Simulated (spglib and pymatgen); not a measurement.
Space group F-43m (No. 216); a = b = c = 10.4864 Å, α = β = γ = 90.00°

| atom | site | symmetry | x | y | z |
|---|---|---|---|---|---|
| Al | 4b | -43m | 0.5000 | 0.5000 | 0.5000 |
| Cr | 16e | .3m | 0.8788 | 0.8788 | 0.8788 |
| Cu | 4c | -43m | 0.2500 | 0.2500 | 0.2500 |
| Se | 16e | .3m | 0.1171 | 0.1171 | 0.1171 |
| Se | 16e | .3m | 0.6326 | 0.6326 | 0.6326 |

Question: Decompose the zone-centre vibrations into irreducible representations and say which are IR or Raman active.

Answer: Point group -43m, 14 atoms in the primitive cell, 42 modes. Γ = 3A1 + 3E + 3T1 + 8T2. Acoustic: T2. IR active: 7T2. Raman active: 3A1 + 3E + 7T2. Silent: 3T1. (Labels as in phonopy's character tables, standard setting.)

The structure is the DFT-relaxed one (GGA, GGA+U or r2SCAN) of Materials Project entry mp-1229004. Analysis: spglib and pymatgen, 0.01 Å.
